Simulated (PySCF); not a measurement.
Computed IR spectrum (relative IR intensity) of a molecule C₂H₄ClFOSi. Geometry optimised at B3LYP-D3(BJ)/def2-SVP. One conformer was computed; it need not be the lowest. Method: B3LYP-D3(BJ)/def2-SVP run with PySCF. Frequencies are harmonic and unscaled.

Lines under 2 % of the strongest are left out, and lines within 2 cm⁻¹ are merged.

```csv
ν (cm⁻¹),relative intensity
24,2.7
138,8.0
228,3.5
337,2.1
399,23
476,4.2
557,44
785,95
814,23
905,100
984,4.6
1167,18
1356,23
1426,10
1433,9.3
1784,66
2304,58
3149,2.5
```

### Question
Which structure fits?
A) F[Si@@]1(Cl)CCO1
B) CC(=O)[Si@@H](F)Cl
C) F[Si]1(Cl)COC1
D) O=C[C@H](F)[SiH2]Cl

### Answer
B, CC(=O)[Si@@H](F)Cl
